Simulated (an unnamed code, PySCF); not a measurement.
(2R)-2-fluorobutan-1-ol (C₄H₉FO), SMILES OC[C@@H](CC)F. Atoms are numbered in the order given.

```xyz
15

C     -2.3551     0.2198     0.2925
C     -0.9942     0.4995    -0.3391
C      0.1228    -0.3288     0.2666
F     -0.1252    -1.6797     0.0469
C      1.4988    -0.0172    -0.3174
O      1.8849     1.3162    -0.0784
H     -2.6119    -0.8462     0.1973
H     -3.1492     0.8086    -0.1919
H     -2.3560     0.4720     1.3660
H     -1.0222     0.2884    -1.4223
H     -0.7099     1.5587    -0.2310
H      0.1490    -0.1799     1.3650
H      2.2270    -0.7487     0.0818
H      1.4607    -0.1541    -1.4099
H      2.0776     1.4116     0.8612
```

Geometry optimised at ωB97X-D3(BJ)/def2-SVP. One conformer was computed; it need not be the lowest.

Two levels are set side by side: PBE-D3(BJ)/def2-SVP (unnamed code) and ωB97X-D3(BJ)/def2-SVP (PySCF). Each level has its own optimised geometry; the coordinates shown are those of the second. Frequencies come from the Hessian of PySCF at each geometry. Differences are taken from unrounded values.

```
quantity                            ωB97X-D3(BJ)  PBE-D3(BJ)  PBE-D3(BJ) minus ωB97X-D3(BJ)
----------------------------------  ------------  ----------  -----------------------------
mean bond length (Å)                       1.226       1.233                          0.008
bond C1–C2 (Å)                             1.526       1.527                          0.001
bond C2–C3 (Å)                             1.517       1.520                          0.003
bond C3–F4 (Å)                             1.391       1.400                          0.010
bond C3–C5 (Å)                             1.527       1.533                          0.006
bond C5–O6 (Å)                             1.409       1.415                          0.006
bond C1–H7 (Å)                             1.101       1.108                          0.008
bond C1–H8 (Å)                             1.101       1.108                          0.007
bond C1–H9 (Å)                             1.103       1.110                          0.007
bond C2–H10 (Å)                            1.104       1.112                          0.008
bond C2–H11 (Å)                            1.102       1.111                          0.009
bond C3–H12 (Å)                            1.109       1.119                          0.011
bond C5–H13 (Å)                            1.107       1.117                          0.010
bond C5–H14 (Å)                            1.102       1.110                          0.009
bond O6–H15 (Å)                            0.964       0.975                          0.011
highest harmonic wavenumber (cm⁻¹)          3884        3698                           -186
mean harmonic wavenumber (cm⁻¹)             1475        1416                            -59
zero-point energy (kcal/mol)               82.21       78.93                          -3.29
```

GGA bonds tend to be longer and softer than those of functionals with exact exchange. Differences between two approximate levels are no errors against the true value.
